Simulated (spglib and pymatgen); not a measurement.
This cell was written in a non-standard basis with a shifted origin.

```yaml
crystal:
  lattice:
    - [0.00000, -3.14234, 0.00000]
    - [0.00000, 0.00000, 3.14234]
    - [-3.14234, 3.14234, 0.00000]
  atoms:
    - { symbol: Ag, position: [0.17348, 0.32134, 0.19747] }
    - { symbol: Zn, position: [0.17348, 0.82134, 0.69747] }
```

Task: Determine the space group and list the independent atoms.

Result: Cubic, point group m-3m, Pearson symbol cP2, CsCl type structure; the primitive cell holds 2 atoms. Sites, in one of the equivalent choices of origin:

Space group Pm-3m (No. 221); a = b = c = 3.142 Å, α = β = γ = 90.00°

```
atom  site  symmetry       x       y       z
----  ----  --------  ------  ------  ------
Zn      1b      m-3m  0.5000  0.5000  0.5000
Ag      1a      m-3m  0.0000  0.0000  0.0000
```

Coordinates from mp-1912 of the Materials Project (computed, not measured). Analysis: spglib and pymatgen, 0.01 Å.
